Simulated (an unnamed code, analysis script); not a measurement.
# Energy of spin spirals in GdPd3

Does a spiral lie below the collinear start of GdPd3, and how stiff are the moments?

Program: the unnamed code. Level of theory: PBE, PAW set soft_2. Results are calculated unless marked as measured.

The database entry behind the starting cell differs from later determinations by our own check (about 0.3 % short), so it need not match the best structure at ambient conditions.

**1. The structure**

The structure is cubic, space group Pm-3m (No. 221). Conventional cell: a = 4.080 Å, b = 4.080 Å, c = 4.080 Å, α = 90.00°, β = 90.00°, γ = 90.00°. Nearest to Gd lie 12 Pd at 2.88 Å. Nearest to Pd lie 4 Gd at 2.88 Å and 8 Pd at 2.88 Å. Farther neighbours are not listed.

**2. Two spin channels first**

A collinear run comes first: it shows whether moments survive, and how large they are.

input.yaml reads:

```yaml
crystal:
  lattice:
    - [4.08, 0.0, 0.0]
    - [0.0, 4.08, 0.0]
    - [0.0, 0.0, 4.08]
  atoms:
    - { symbol: Gd, position: [0.0, 0.0, 0.0], spin: 7.0 }
    - { symbol: Pd, position: [0.0, 0.5, 0.5] }
    - { symbol: Pd, position: [0.5, 0.0, 0.5] }
    - { symbol: Pd, position: [0.5, 0.5, 0.0] }
magnetization:
  spin_polarized: true
kpoints:
  mp_grid: { grid: [8, 8, 8] }
hamiltonian:
  xc: pbe
scf:
  occupations: { method: fermi_dirac, width: 0.05 }
  max_iter: 120
  convergence: { dr2_threshold: 1.0e-08 }
output:
  write_density: true
  write_potential: true
  elf: true
  volumetric_format: npy
```

Launch:

```bash
$ dft run input.yaml --threads 1 --pin off --max-ram 4096MiB --backend cpu --events-out ev --progress --plain --runs-dir out
```

Numbers of over 12 decimals in the logs are rounded to 6 here.

Log:

```text
Engine: dft, aarch64-unknown-linux-gnu
Pseudopotentials: kind: paw
Pseudopotential: Gd, paw, valence charge 18, recommended cutoff 420 eV (normal), Gd.paw
Pseudopotential: Pd, paw, valence charge 18, recommended cutoff 420 eV (normal), Pd.paw
Functional definition: PBE
  parameter kappa = 0.804
  parameter beta = 0.066725
  exchange = pbe_x(kappa = kappa, mu = beta*pi^2/3)
  correlation = pbe_c(beta = beta)
Crystal: 4 atoms, lattice volume = 67.917 Å³
Basis set: ecut = 420 eV, 1357 PW (Γ)
Bands: 48, of which v1, the nominal top of the filled ones, is band 36 counted from 1 (35 counted from 0)
Symmetry: 48 space group operations
Space group: Pm-3m (ITA 221), of the structure as read, at distance tolerance 4.1e-5 Å
Magnetic group: BNS 221.92 (UNI 1594), of the structure as read, at distance tolerance 4.1e-5 Å
k-points: 35 of 512
Non-local potential: Gd, projectors of the file, l = 0: 3, l = 1: 2, l = 2: 2, l = 3: 3
Non-local potential: Pd, projectors of the file, l = 0: 2, l = 1: 2, l = 2: 2, l = 3: 1
PAW form: soft (Blöchl's): semilocal exchange-correlation on the pseudo side does not see the compensation charge
PAW one-centre angular grid: Gd, 590 points (default); XC on 64 Gauss nodes
PAW one-centre angular grid: Pd, 590 points (default); XC on 64 Gauss nodes
Initial density: superposition of atomic densities (chi_scale 0.1, normalization cell, long waves kept (reshape's long-wave potential 0.00 eV rms))
Starting moments: Σ|m| = 7 μB on 1 of 4 sites
Initial wavefunctions: pseudopotential atomic-orbital guess
Functional: x = pbe(κ = 0.804, μ = 0.219515), c = pbe(β = 0.066725)
SCF iter   1: F=—  HF=-30271.040437 eV  |F-HF|=—  |Δ(HF+E_count)|=         —  Δρ=1.71e-1 (↑1.71e-1 ↓1.70e-1)  dr2=1.33e2  dr2_m=1.86e-2  M=7.028 μB ∫|m|=7.115 μB  β_m=0.30  ethr=3.10e-3  ⟨swp⟩=6.3  Hψ=11811  notcnv=0
Mixer restart at iter 1: flushing history
preconditioner: auto → Kerker (q_TF=auto, 2.755 Å⁻¹)  [metal: Δε(μ)=0.018 eV  Ē_g=8.574 eV  σ=0.050 eV  W_gap=0.09  n_scr=26 (ndim 8)  ℏωp=30.6 eV  f_vac=0.000  D(μ)=4.39/eV (n_scr^D=32)]
spin=Collinear: Kerker preconditioning applied to the charge; magnetization (m = ρ↑ − ρ↓) channel mixes plain (no charge-response kernel on spin).
SCF iter   2: F=—  HF=-30255.333538 eV  |F-HF|=—  |Δ(HF+E_count)|=    1.57e1  Δρ=4.87e-2 (↑4.49e-2 ↓4.87e-2)  dr2=1.02e1  dr2_m=3.31e-2  M=6.998 μB ∫|m|=6.998 μB  β_m=0.35  ethr=3.10e-3  ⟨swp⟩=3.8  Hψ=7905  notcnv=0  defer=67
SCF iter   3: F=—  HF=-30253.793390 eV  |F-HF|=—  |Δ(HF+E_count)|=    1.54e0  Δρ=2.01e-2 (↑1.85e-2 ↓2.01e-2)  dr2=8.39e-1  dr2_m=4.93e-2  M=7.016 μB ∫|m|=7.016 μB  β_m=0.45  ethr=3.10e-3  ⟨swp⟩=2.3  Hψ=5953  notcnv=0  defer=146
SCF iter   4: F=—  HF=-30253.823944 eV  |F-HF|=—  |Δ(HF+E_count)|=   3.06e-2  Δρ=1.32e-2 (↑8.73e-3 ↓1.32e-2)  dr2=1.61e-1  dr2_m=2.93e-2  M=7.015 μB ∫|m|=7.015 μB  β_m=0.65  ethr=1.17e-3  ⟨swp⟩=2.4  Hψ=5056  notcnv=0  defer=153
SCF iter   5: F=—  HF=-30254.057669 eV  |F-HF|=—  |Δ(HF+E_count)|=   2.34e-1  Δρ=7.67e-3 (↑1.92e-3 ↓7.67e-3)  dr2=6.72e-2  dr2_m=7.94e-3  M=7.031 μB ∫|m|=7.036 μB  β_m=0.82  ethr=2.23e-4  ⟨swp⟩=2.6  Hψ=6739  notcnv=0  defer=153
SCF iter   6: F=—  HF=-30254.087262 eV  |F-HF|=—  |Δ(HF+E_count)|=   2.96e-2  Δρ=1.12e-3 (↑9.71e-4 ↓1.12e-3)  dr2=4.15e-3  dr2_m=1.16e-4  M=7.021 μB ∫|m|=7.042 μB  β_m=0.84  ethr=9.34e-5  ⟨swp⟩=2.3  Hψ=5826  notcnv=0  defer=158
SCF iter   7: F=—  HF=-30254.087701 eV  |F-HF|=—  |Δ(HF+E_count)|=   4.39e-4  Δρ=5.84e-4 (↑4.17e-4 ↓5.84e-4)  dr2=1.30e-3  dr2_m=2.16e-5  M=7.018 μB ∫|m|=7.037 μB  β_m=0.92  ethr=5.76e-6  ⟨swp⟩=2.0  Hψ=5237  notcnv=0  defer=158
SCF iter   8: F=—  HF=-30254.087418 eV  |F-HF|=—  |Δ(HF+E_count)|=   2.82e-4  Δρ=2.13e-4 (↑2.13e-4 ↓1.70e-4)  dr2=1.51e-4  dr2_m=1.07e-6  M=7.017 μB ∫|m|=7.035 μB  β_m=0.96  ethr=1.80e-6  ⟨swp⟩=2.0  Hψ=5032  notcnv=0  defer=158
SCF iter   9: F=—  HF=-30254.087377 eV  |F-HF|=—  |Δ(HF+E_count)|=   4.16e-5  Δρ=5.37e-5 (↑4.99e-5 ↓5.37e-5)  dr2=1.23e-5  dr2_m=5.48e-8  M=7.016 μB ∫|m|=7.035 μB  β_m=0.98  ethr=2.10e-7  ⟨swp⟩=1.7  Hψ=3996  notcnv=0  defer=158
SCF iter  10: F=—  HF=-30254.087375 eV  |F-HF|=—  |Δ(HF+E_count)|=   2.08e-6  Δρ=1.97e-5 (↑6.75e-6 ↓1.97e-5)  dr2=5.73e-7  dr2_m=3.62e-8  M=7.016 μB ∫|m|=7.035 μB  β_m=0.95  ethr=1.71e-8  ⟨swp⟩=2.0  Hψ=4983  notcnv=0  defer=158
SCF iter  11: F=—  HF=-30254.087375 eV  |F-HF|=—  |Δ(HF+E_count)|=   1.69e-7  Δρ=4.74e-6 (↑4.74e-6 ↓3.11e-6)  dr2=3.78e-8  dr2_m=9.56e-10  M=7.016 μB ∫|m|=7.035 μB  β_m=0.93  ethr=7.96e-10  ⟨swp⟩=2.0  Hψ=5428  notcnv=0  defer=158
SCF iter  12: F=—  HF=-30254.087375 eV  |F-HF|=—  |Δ(HF+E_count)|=   5.49e-9  Δρ=2.75e-6 (↑1.76e-6 ↓2.75e-6)  dr2=2.03e-8  dr2_m=3.71e-10  M=7.016 μB ∫|m|=7.035 μB  β_m=0.92  ethr=5.25e-11  ⟨swp⟩=2.1  Hψ=5565  notcnv=0  defer=158
SCF iter  13: F=-30254.087375 eV  HF=-30254.087375 eV  |F-HF|=5.13e-10  |Δ(HF+E_count)|=   3.46e-9  Δρ=7.05e-7 (↑4.09e-7 ↓7.05e-7)  dr2=7.86e-10  dr2_m=4.64e-11  M=7.016 μB ∫|m|=7.035 μB  ethr=1.39e-11  ⟨swp⟩=8.8  Hψ=10821  notcnv=0
SCF 1 converged in 13 iterations: F = -30254.087375 eV  dr2 = 7.86e-10
  greatest PAW one-centre occupation: 1.000 electrons in one spin orbital (limit 2), on the Gd atom at site 0 (counted from 0), in its partial waves of l = 0
SCF converged after 13 iterations
Magnetization: 7.0165 μB (39.5082 up, 32.4918 down)
Absolute magnetization: 7.0373 μB (∫|ρ↑−ρ↓|, with the PAW one-centre terms)
Spin contamination: 0.0398 ħ² per cell (⟨S²⟩ above its minimum at these occupations)
Per-site moments (μB) at R_I (Å): [(6.919378, 1.190061), (0.0044382, 1.190061), (0.0044382, 1.190061), (0.0044382, 1.190061)]
Free energy (F): -30254.087375 eV
Harris-Foulkes:  -30254.087375 eV  (|F-HF|=5.13e-10)
Internal energy: -30254.075228 eV  (E = F + TS)
E sigma→0 (E₀):  -30254.081301 eV
Entropy (-TS):   -0.012147 eV (-3.037 meV/atom)
Fermi energy:    18.795139 eV
--- Per-component energies (eV) ---
  E_band       = -355.649423
  E_kinetic    = 1955.875089
  E_local      = -7175.442524  (includes V_loc(G=0)·N_el)
  E_nonlocal   = 939.991061
  E_hartree    = 2957.087700
  E_xc         = -743.783959
  E_vxc        = -893.765935  (∫ρ·V_xc dr)
  E_paw        = -17702.212044  (= ΣΔE_a)
  E_vpaw       = -1096.483860  (= ΣTr[D̂ρ^β])
  E_aug_tail   = 0.000554  (compensation charges beyond the density's cutoff)
  E_ewald      = -10485.591104
  E_smearing   = -0.012147  (= −TS)
  E_closure    = -0.000000  (closes the sum)
  Σ components = -30254.087375   (vs F -30254.087375, Δ=0.00e0)
--- Band table (eV; the first three rows and the last of 70) ---
  k-point 0 ↑: bands = [... 32 lower, 16.5235, 17.8232, 17.8232, 18.3331, 18.7944, 18.7944, 18.7944, 22.4841, ... 8 higher]
  k-point 1 ↑: bands = [... 32 lower, 16.6039, 17.7343, 17.8445, 18.2374, 18.5043, 18.5043, 18.7947, 21.3019, ... 8 higher]
  k-point 2 ↑: bands = [... 32 lower, 16.8017, 17.5012, 17.8383, 17.8383, 17.8671, 17.9917, 18.7954, 19.7305, ... 8 higher]
  k-point 34 ↓: bands = [... 32 lower, 20.3224, 20.3224, 20.3224, 20.4788, 20.4788, 20.4788, 20.9470, 21.6129, ... 8 higher]
```

Elapsed: 23 s, on 1 thread of Arm Neoverse V1, shared host; peak memory 0.51 GiB.

In the SCF lines HF is the Harris–Foulkes energy and dr2 the Hartree energy of the density residual, in eV; the loop may stop once dr2 is under the threshold and the program's other checks hold. Hψ counts applications of the Hamiltonian.

Spin moment in the atom's sphere by atom:

```csv
atom,spin moment in the atom's sphere (μB)
Gd1,6.92
Pd2,0.00
Pd3,0.00
Pd4,0.00
```

Tables count atoms from 1; parts of the log count from 0.

The run ends ferromagnetic, with a net moment of 7.02 μB a cell. With one Gd atom carrying the moment, parallel order of its images is forced by the cell, not found.

Spin density in the ac plane at fractional y = 0.000, with atoms of Gd and Pd within 0.2 Å of it.

Ten even steps from '_' (0 e/Å³) to '@' (14 e/Å³), each cell a mean:
```
##==____________________..++
::..______________________..
____________________________
____________________________
____________________________
____________________________
____________________________
____________________________
____________________________
____________________________
____________________________
..__________________________
**--____________________..==
@@**..__________________::##
```
Columns run along a (4.1 Å), rows up along c (4.1 Å). Atoms in or near the plane, at fractional coordinates: Gd at (0.00, 0.00), Pd at (0.50, 0.50).

Valence density in the ac plane at fractional y = 0.000, with atoms of Gd and Pd within 0.2 Å of it. It is the smooth field of the valence electrons, not physical close to the nuclei.

Values in e/Å³, 14 rows by 14 columns, each cell a mean:
```
11  8  3  1  0  0  0  0  0  0  0  1  5  9
 6  5  2  1  0  0  0  0  0  0  0  1  3  5
 2  1  1  0  0  0  0  0  0  0  0  0  1  1
 0  0  0  0  0  1  1  1  1  0  0  0  0  0
 0  0  0  0  1  2  5  5  4  2  0  0  0  0
 0  0  0  0  1  5 10 11  8  4  1  0  0  0
 0  0  0  0  2  7 13 14 11  5  1  0  0  0
 0  0  0  0  2  6 11 13 10  5  1  0  0  0
 0  0  0  0  1  3  6  7  5  2  1  0  0  0
 0  0  0  0  0  1  2  2  1  1  0  0  0  0
 1  1  0  0  0  0  0  0  0  0  0  0  1  1
 4  3  1  0  0  0  0  0  0  0  0  1  2  3
10  8  3  1  0  0  0  0  0  0  0  1  5  8
13 10  4  1  0  0  0  0  0  0  0  2  6 11
```
Columns run along a (4.1 Å), rows up along c (4.1 Å). Atoms in or near the plane, at fractional coordinates: Gd at (0.00, 0.00), Pd at (0.50, 0.50).

ELF in the ac plane at fractional y = 0.000, with atoms of Gd and Pd within 0.2 Å of it. It is the smooth field of the valence electrons, not physical close to the nuclei.

Ten even steps from '0' (0.09) to '9' (0.82), each cell a mean:
```
58960011002798
99840011101599
87310122110157
22001233321012
00013455542100
00124554553110
11124532453211
11124543553211
00113555542100
00012344431000
75201122210146
99620111100389
79950011002798
17970011002895
```
Columns run along a (4.1 Å), rows up along c (4.1 Å). Atoms in or near the plane, at fractional coordinates: Gd at (0.00, 0.00), Pd at (0.50, 0.50).

**3. Mesh refined**

Levels at the Fermi energy are partly filled, so moments and energy differences can hang on the k-mesh, and the state is solved again on a denser one.

input.yaml, the sections that differ from step 2:

```yaml
crystal:
  lattice:
    - [4.08, 0.0, 0.0]
    - [0.0, 4.08, 0.0]
    - [0.0, 0.0, 4.08]
  atoms:
    - { symbol: Gd, position: [0.0, 0.0, 0.0], spin: 6.92 }
    - { symbol: Pd, position: [0.0, 0.5, 0.5] }
    - { symbol: Pd, position: [0.5, 0.0, 0.5] }
    - { symbol: Pd, position: [0.5, 0.5, 0.0] }
kpoints:
  mp_grid: { grid: [10, 10, 10] }
basis:
  ecutwfc: 420.0
checkpoint:
  read: start
  write: ck
  compress: false
  write_wavefunctions: false
  write_every: 100000
# magnetization, hamiltonian, scf: as in step 2
# output: removed
```

Launch:

```bash
$ dft run input.yaml --threads 4 --pin off --max-ram 16384MiB --backend cpu --events-out ev --progress --plain --runs-dir out
```

Log:

```text
[...]
Absolute magnetization: 7.0977 μB (∫|ρ↑−ρ↓|, with the PAW one-centre terms)
[...]
Per-site moments (μB) at R_I (Å): [(6.933231, 1.190061), (0.010122, 1.190061), (0.010122, 1.190061), (0.010122, 1.190061)]
Free energy (F): -30254.081574 eV
[...]
Internal energy: -30254.072616 eV  (E = F + TS)
E sigma→0 (E₀):  -30254.077095 eV
Entropy (-TS):   -0.008958 eV (-2.240 meV/atom)
Fermi energy:    18.899773 eV
[...]
[key lines of the parts left out:]
SCF converged after 8 iterations
Magnetization: 7.0861 μB (39.5430 up, 32.4570 down)
```

The job ended after 6.6 s (4 threads; peak memory 0.61 GiB; 20 s of CPU time).

Spin moment in the atom's sphere by atom:

```csv
atom,spin moment in the atom's sphere (μB)
Gd1,6.93
Pd2,0.01
Pd3,0.01
Pd4,0.01
```

The run ends ferromagnetic, with a net moment of 7.09 μB a cell, against 7.02 μB on the first mesh.

Each spiral starts from these moments, tilted 90° from the rotation axis z (a flat spiral); sizes are free, while the program holds flat spirals in their plane. Spin–orbit coupling is switched off, so the energy does not depend on how the axis lies in the crystal. The folder named start holds the saved collinear state, from which each run begins.

The runs on spinors take the mesh 12×12×12.

**4. q = (0, 0, 0)**

The reference is the same input at q = 0, so that basis and exchange-correlation form match those at other q. Every q is chosen so that q/2 is a mesh vector: every spiral then samples the k-points of q = 0, and much mesh noise cancels.

input.yaml, the sections that differ from step 3:

```yaml
crystal:
  lattice:
    - [4.08, 0.0, 0.0]
    - [0.0, 4.08, 0.0]
    - [0.0, 0.0, 4.08]
  atoms:
    - { symbol: Gd, position: [0.0, 0.0, 0.0], spin: 6.93, spin_axis: [1.0, 0.0, 0.0] }
    - { symbol: Pd, position: [0.0, 0.5, 0.5] }
    - { symbol: Pd, position: [0.5, 0.0, 0.5] }
    - { symbol: Pd, position: [0.5, 0.5, 0.0] }
kpoints:
  mp_grid: { grid: [12, 12, 12] }
magnetization:
  noncollinear: true
  spin_spiral: { q: [0.0, 0.0, 0.0] }
checkpoint:
  read: start
# hamiltonian, scf, basis: as in step 3
```

Launch:

```bash
$ dft run input.yaml --threads 1 --pin off --max-ram 4096MiB --backend cpu --events-out ev --progress --plain --runs-dir out
```

Log:

```text
Warning: checkpoint.read: spin treatment differs: saved collinear, current noncollinear; the saved charge density seeds this run and the saved magnetisation is carried along the axis that this deck's starting moments share; the saved density holds an absolute magnetisation of 7.1e0 μB; saved orbitals and DFT+U occupations are not carried; the saved PAW projector densities are carried along that axis
Warning: checkpoint.read: magnetization.spin_spiral differs: saved none, current q = [0, 0, 0]; the saved state is no spin spiral's: the SCF starts from none of its orbitals and from its density, each atom's moment turned about z as a whole to its place on this deck's spiral. A spiral's own state at q: [0, 0, 0] serves better
[...]
Crystal: 4 atoms, lattice volume = 67.917 Å³
Basis set: ecut = 420 eV, 1357 PW (Γ)
Bands: 88, of which v1, the nominal top of the filled ones, is band 72 counted from 1 (71 counted from 0)
Symmetry: 48 space group operations
k-points: 84 of 1728
Spin spiral: q = (0, 0, 0) of the reciprocal vectors; moments are told in the frame that turns with it, a site's in that at the site
[...]
SCF iter   1: F=—  HF=-30254.071347 eV  |F-HF|=—  |Δ(HF+E_count)|=         —  Δρ=4.74e-4  dr2=7.33e-5  dr2_m=1.90e-5  ethr=1.18e-7  |M|=7.08e0 ∫|m|=7.09e0 μB  |m|>n=0.0e0 m-floor=0.0e0 τ_xc=0.0e0 mc-row=0.0e0  β_m=0.30  ⟨swp⟩=3.1  Hψ=46221  notcnv=0
[...]
spin=Noncollinear: Kerker preconditioning applied to the charge; magnetization (m_x, m_y, m_z) channels mix plain (no charge-response kernel on spin).
SCF iter   2: F=—  HF=-30254.071350 eV  |F-HF|=—  |Δ(HF+E_count)|=   3.61e-6  Δρ=2.98e-4  dr2=2.61e-5  dr2_m=1.10e-5  ethr=1.02e-7  |M|=7.08e0 ∫|m|=7.09e0 μB  |m|>n=0.0e0 m-floor=0.0e0 τ_xc=6.8e-10 mc-row=0.0e0  β_m=0.52  ⟨swp⟩=2.4  Hψ=9736  notcnv=0
[...]
SCF iter   6: F=-30254.071373 eV  HF=-30254.071373 eV  |F-HF|=1.38e-9  |Δ(HF+E_count)|=   3.28e-8  Δρ=3.20e-6  dr2=6.65e-9  dr2_m=1.59e-9  ethr=1.39e-11  |M|=7.08e0 ∫|m|=7.09e0 μB  |m|>n=0.0e0 m-floor=0.0e0 τ_xc=5.4e-9 mc-row=0.0e0  ⟨swp⟩=2.3  Hψ=24220  notcnv=0
SCF 1 converged in 6 iterations: F = -30254.071373 eV  dr2 = 6.65e-9
[...]
SCF converged after 6 iterations
Magnetization: |M| = 7.0811 μB,  M = (+7.0811, +0.0000, +0.0000) μB
Absolute magnetization: 7.0899 μB (∫|m|, with the PAW one-centre terms)
  site 0: m = (+6.9296, +0.0000, +0.0000) μB, |m| = 6.9296 μB  (R = 1.19 Å)
  site 1: m = (+0.0121, +0.0000, +0.0000) μB, |m| = 0.0121 μB  (R = 1.19 Å)
  site 2: m = (+0.0121, +0.0000, +0.0000) μB, |m| = 0.0121 μB  (R = 1.19 Å)
  site 3: m = (+0.0121, +0.0000, +0.0000) μB, |m| = 0.0121 μB  (R = 1.19 Å)
Free energy (F): -30254.071373 eV
[...]
Internal energy: -30254.055027 eV  (E = F + TS)
E sigma→0 (E₀):  -30254.063200 eV
Entropy (-TS):   -0.016346 eV (-4.086 meV/atom)
Fermi energy:    18.858193 eV
[...]
```

Elapsed: 2.2 min, on 1 thread; peak memory 0.96 GiB.

The largest moment is 6.93 μB, against 6.93 μB in the collinear run.

[end of part 1 of 2]

[Logs and program files are shortened in this print: banners, set-up blocks, solver, clock and traceback lines can be left out without a mark of their own.]

[Logs are printed without paths, hosts, clocks, repeated set-up lines and the standing remarks that a program may print on its own settings, such as how far it seeks lower states.]

[Hosts, paths, dates, database ids (printed as entryN), source tags and the programs' standing remarks are cut or masked in the printed files.]
